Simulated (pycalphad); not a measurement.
CALPHAD calculation (pycalphad, COST 507 light-alloy database (1999)), 1 atm. These are 1990s assessments: newer ones move some temperatures and phases. Diffusion is slow at the low end, where real alloys seldom reach equilibrium.

Al-13.58Zn (at.%): equilibrium cooling sequence

```
T (K)  phases above    phases below
-----  ------------  --------------
884.7        liquid    fcc + liquid
823.8  fcc + liquid             fcc
547.6           fcc  fcc + hcp (Zn)
```

Changes were sought between steps of 40 K, so a narrower field can be missed.
